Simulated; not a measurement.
Job for the program: R-r2SCAN/def2-TZVPPD on CH3Cl (SMILES CCl) with ghost functions. Files ending in .json are basis or fitting sets from the Basis Set Exchange.

Input for the program:
```yaml
crystal:
  periodic: [false, false, false]
  atoms:
    - {symbol: C, position_ang: [0.85262273, 0.17584936, 4.39570845]}
    - {symbol: Cl, position_ang: [-0.85756367, 0.61691841, 4.06547313]}
    - {symbol: H, position_ang: [1.33025685, -0.03828942, 3.44443798]}
    - {symbol: H, position_ang: [1.33012883, 1.01699408, 4.88897796]}
    - {symbol: H, position_ang: [0.85863117, -0.69921511, 5.03841506]}
basis:
  gaussian:
    orbitals: def2-TZVPPD.json
    ghost_atoms:
      - {symbol: P, position_ang: [0.06903309, 0.04431822, 0.63388333]}
      - {symbol: H, position_ang: [-0.59173559, 1.29651161, 0.60045117]}
      - {symbol: H, position_ang: [0.08817759, -0.09367106, -0.77873763]}
      - {symbol: H, position_ang: [-1.13012025, -0.69348159, 0.78703130]}
hamiltonian:
  xc: {name: r2SCAN}
scf: {lower_state_search: off}
```

It printed:

```
WARN dft: RAYON_NUM_THREADS=1 ignored (pool sized by the plan → 1); use --threads N
Functional definition: r2SCAN
these checks for a lower state are left out or cut short: stability, starts, cluster_reference, orbital_swaps, neighbouring_geometries, increment
integrals: 0.15 GiB planned
1142 factors; their error is unknown
mean field: 1.05 GiB planned
mean field evaluation 1: about -13603.3352 eV, gradient 4.5e1 eV
mean field evaluation 2: about -13598.4297 eV, gradient 6.0e1 eV
mean field evaluation 4: about -13607.9070 eV, gradient 1.8e0 eV
mean field evaluation 8: about -13607.9155 eV, gradient 1.3e-1 eV
mean field evaluation 16: about -13607.8934 eV, gradient 1.6e-4 eV
mean field -13607.89335154 eV, -500.0808569075 hartree, gradient 3.5e-6 eV, S^2 0.000000; 0 other end points of the search recorded, 0 dependent functions left out
reference -13607.89337004 eV, -500.0808575877 hartree; 13, 13 occupied and 225, 225 virtual orbitals, 1142 factors
Total energy: -13607.89337004 eV, -500.0808575877 hartree
Checks for a lower state left out: stability, starts, cluster_reference, orbital_swaps, neighbouring_geometries, increment
```

Self-consistency was reached.

Cost: roughly 2.9 core-seconds.
